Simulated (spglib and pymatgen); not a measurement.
Space group I4/mmm (No. 139); a = b = 5.2021 Å, c = 17.4044 Å, α = β = γ = 90.00°

```csv
atom,site,symmetry,x,y,z
Ba,4e,4mm,0.0000,0.0000,0.3246
Ba,4c,mmm.,0.0000,0.5000,0.0000
As,4e,4mm,0.0000,0.0000,0.1356
O,2b,4/mmm,0.0000,0.0000,0.5000
```

Task: What layers does a cut along (110) meet, and what is the surface unit cell?

Result: Surface mesh 7.357 Å × 9.448 Å, angle 112.9°, area 64.02 Å². The stacking repeats (up to a lateral shift) every 3.678 Å. Layers (atoms within 0.1 Å grouped), per mesh:

```
layer  height (Å)      atoms  formal charge  gap to next (Å)
-----  ----------  ---------  -------------  ---------------
1            0.00        Ba2             +4             1.84
2            1.84  As2 Ba2 O             -4             1.84
```

With formal charges Ba +2, As -3, O -2: every repeat unit of whole layers carries a dipole, Tasker type III (polar); the ideal cut needs charge compensation.

The structure is the DFT-relaxed one (GGA, GGA+U or r2SCAN) of Materials Project entry mp-8300. By spglib and pymatgen, symprec 0.01 Å.
